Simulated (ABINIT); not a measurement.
## Input and output of a self-consistent single point for TiPt3 (Pm-3m, 4 atoms in the cell) (ABINIT)

Method: PBE, norm-conserving pseudopotentials (PseudoDojo nc-sr-05 PBE standard) (plane waves; ABINIT).

This input was run:

```
# TiPt3, PseudoDojo nc-sr-05 PBE standard
pp_dirpath "./"
pseudos "Ti.upf, Pt.upf"
acell 7.3206175931 7.3206175931 7.3206175931
rprim
         1.0000000000    0.0000000000    0.0000000000
         0.0000000000    1.0000000000    0.0000000000
         0.0000000000    0.0000000000    1.0000000000
natom 4
ntypat 2
znucl 22 78
typat 1 2 2 2
xcart
         0.0000000000    0.0000000000    0.0000000000
         3.6603087965    3.6603087965    0.0000000000
         0.0000000000    3.6603087965    3.6603087965
         3.6603087965    0.0000000000    3.6603087965
ecut 42
occopt 7
tsmear 0.00999582
nband 42
kptopt 1
ngkpt 7 7 7
nshiftk 1
shiftk 0 0 0
nstep 100
tolvrs 1.0e-11
prtwf 0
prtden 0
prtvol 1
enunit 2
```

The program printed (abridged):

```
 Symmetries : space group Pm -3 m (#221); Bravais cP (primitive cubic)

 -outvars: echo values of preprocessed input variables --------
            acell      7.3206175931E+00  7.3206175931E+00  7.3206175931E+00 Bohr
             ecut      4.20000000E+01 Hartree
           enunit           2
              ixc     -101130
         kptrlatt        7    0    0      0    7    0      0    0    7
          kptrlen      5.12443232E+01
            natom           4
            nband          42
            ngfft          45      45      45
             nkpt          20
            nstep         100
             nsym          48
           ntypat           2
           occopt           7
          spgroup         221
           tolvrs      1.00000000E-11
           tsmear      9.99582000E-03 Hartree
            typat      1  2  2  2
             xred      0.0000000000E+00  0.0000000000E+00  0.0000000000E+00
                       5.0000000000E-01  5.0000000000E-01  0.0000000000E+00
                       0.0000000000E+00  5.0000000000E-01  5.0000000000E-01
                       5.0000000000E-01  0.0000000000E+00  5.0000000000E-01
            znucl       22.00000   78.00000

== DATASET  1 ==================================================================

 Real(R)+Recip(G) space primitive vectors, cartesian coordinates (Bohr,Bohr^-1):
 R(1)=  7.3206176  0.0000000  0.0000000  G(1)=  0.1366005  0.0000000  0.0000000
 R(2)=  0.0000000  7.3206176  0.0000000  G(2)=  0.0000000  0.1366005  0.0000000
 R(3)=  0.0000000  0.0000000  7.3206176  G(3)=  0.0000000  0.0000000  0.1366005
 Unit cell volume ucvol=  3.9232245E+02 bohr^3
 Angles (23,13,12)=  9.00000000E+01  9.00000000E+01  9.00000000E+01 degrees

 getcut: wavevector=  0.0000  0.0000  0.0000  ngfft=  45  45  45
         ecut(hartree)=     42.000   => boxcut(ratio)=   2.06023

12 -101130 2 -1 1586                          pspcod,pspxc,lmax,lloc,mmax
     nproj     2     2     2     0

12 -101130 3 -1 1374                          pspcod,pspxc,lmax,lloc,mmax
     nproj     2     2     2     2

   6.22398998E+03                                ecore*ucvol(ha*bohr**3)

_setup2: Arith. and geom. avg. npw (full set) are    5101.006    5100.993

--- !BeginCycle
solver: {iscf: 7, nstep: 100, nline: 4, wfoptalg: 0, }
tolerances: {tolvrs: 1.00E-11, }
...

     iter   Etot(hartree)      deltaE(h)  residm     vres2
 ETOT  1  -450.56602374917    -4.506E+02 3.804E-01 2.218E+03
 ETOT  2  -449.99192465159     5.741E-01 5.209E-02 8.601E+03
 ETOT  3  -451.21744804327    -1.226E+00 2.244E-02 2.310E+02
 ETOT  4  -451.25419068369    -3.674E-02 1.865E-02 6.264E-01
 ETOT  5  -451.25365027345     5.404E-04 3.541E-03 4.387E+00
 ETOT  6  -451.25427954887    -6.293E-04 6.825E-03 2.378E-01
 ETOT  7  -451.25431672774    -3.718E-05 1.535E-03 5.649E-03
 ETOT  8  -451.25431760181    -8.741E-07 3.186E-03 2.523E-05
 ETOT  9  -451.25431760596    -4.142E-09 5.482E-04 2.529E-08
 ETOT 10  -451.25431760595     8.868E-12 1.062E-03 1.135E-08
 ETOT 11  -451.25431760594     7.049E-12 1.651E-04 5.671E-12

 At SCF step   11       vres2   =  5.67E-12 < tolvrs=  1.00E-11 =>converged.

 Cartesian components of stress tensor (hartree/bohr^3)
  sigma(1 1)= -5.10267377E-04  sigma(3 2)=  0.00000000E+00
  sigma(2 2)= -5.10267377E-04  sigma(3 1)=  0.00000000E+00
  sigma(3 3)= -5.10267377E-04  sigma(2 1)=  0.00000000E+00

 ----iterations are completed or convergence reached----

 reduced coordinates (array xred) for    4 atoms
       0.000000000000      0.000000000000      0.000000000000
       0.500000000000      0.500000000000      0.000000000000
       0.000000000000      0.500000000000      0.500000000000
       0.500000000000      0.000000000000      0.500000000000
 cartesian forces (eV/Angstrom) at end:
    1     -0.00000000000000    -0.00000000000000    -0.00000000000000
    2     -0.00000000000000    -0.00000000000000    -0.00000000000000
    3     -0.00000000000000    -0.00000000000000    -0.00000000000000
    4     -0.00000000000000    -0.00000000000000    -0.00000000000000
 frms,max,avg= 0.0000000E+00 0.0000000E+00   0.000E+00  0.000E+00  0.000E+00 e/A
 length scales=  7.320617593100  7.320617593100  7.320617593100 bohr
              =  3.873903983072  3.873903983072  3.873903983072 angstroms
 Fermi (or HOMO) energy (hartree) =   0.61355   Average Vxc (hartree)=  -0.52307
 Eigenvalues (hartree) for nkpt=  20  k points:
 kpt#   1, nband= 42, wtk=  0.00292, kpt=  0.0000  0.0000  0.0000 (reduced coord)
  -3.03387   -3.03242   -3.03242   -1.52043   -1.35531   -1.35531   -1.35531   -1.34769
  -1.34769   -1.34769   -1.34175   -1.34175   -1.34175   -0.64737   -0.64737   -0.64737
   0.23178    0.33390    0.34822    0.34822    0.35924    0.35924    0.35924    0.47776
   0.47776    0.47776    0.55094    0.55094    0.59531    0.61655    0.61655    0.61655
   0.66875    0.66875    0.67247    0.67247    0.67247    0.69306    0.69306    0.69306
   0.93150    0.93150
      occupation numbers for kpt#   1
   2.00000    2.00000    2.00000    2.00000    2.00000    2.00000    2.00000    2.00000
   2.00000    2.00000    2.00000    2.00000    2.00000    2.00000    2.00000    2.00000
   2.00000    2.00000    2.00000    2.00000    2.00000    2.00000    2.00000    2.00000
   2.00000    2.00000    2.00000    2.00000    1.99015    0.67212    0.67212    0.67212
   0.00000    0.00000    0.00000    0.00000    0.00000    0.00000    0.00000    0.00000
   0.00000    0.00000
 prteigrs : prtvol=0 or 1, do not print more k-points.

 Fermi (or HOMO) energy (eV) =  16.69568   Average Vxc (eV)= -14.23352
 Eigenvalues (   eV  ) for nkpt=  20  k points:
 kpt#   1, nband= 42, wtk=  0.00292, kpt=  0.0000  0.0000  0.0000 (reduced coord)
 -82.55583  -82.51626  -82.51626  -41.37308  -36.87999  -36.87999  -36.87999  -36.67240
 -36.67240  -36.67240  -36.51094  -36.51094  -36.51094  -17.61583  -17.61583  -17.61583
   6.30702    9.08600    9.47551    9.47551    9.77531    9.77531    9.77531   13.00043
  13.00043   13.00043   14.99181   14.99181   16.19927   16.77708   16.77708   16.77708
  18.19760   18.19760   18.29874   18.29874   18.29874   18.85911   18.85911   18.85911
  25.34734   25.34734
 prteigrs : prtvol=0 or 1, do not print more k-points.

--- !EnergyTerms
comment             : Components of total free energy in Hartree
kinetic             :  1.35316762828444E+02
hartree             :  6.89428751883518E+01
xc                  : -8.01930324635435E+01
Ewald energy        : -3.45175368405229E+02
psp_core            :  1.58644756002578E+01
local_psp           : -2.70717396768415E+02
non_local_psp       :  2.47097278747197E+01
internal            : -4.51251956145414E+02
'-kT*entropy'       : -2.36146052624877E-03
total_energy        : -4.51254317605940E+02
total_energy_eV     : -1.22792544548576E+04
band_energy         : -3.38829429346433E+01
...

-Cartesian components of stress tensor (GPa)         [Pressure=  1.5013E+01 GPa]
- sigma(1 1)= -1.50125820E+01  sigma(3 2)=  0.00000000E+00
- sigma(2 2)= -1.50125820E+01  sigma(3 1)=  0.00000000E+00
- sigma(3 3)= -1.50125820E+01  sigma(2 1)=  0.00000000E+00

 Calculation completed.
```

The run converged in 11 iterations.

The starting cell comes from a database of computed structures (which also holds hypothetical and non-ambient phases and stackings), without a prior relaxation at this level. Its lattice was rescaled by a random factor within 2.5 % of one. Spin polarisation is off. With a pressure of about 15 GPa the cell is away from its equilibrium volume at this level.

Cost on one core of a shared machine: roughly 5 min.
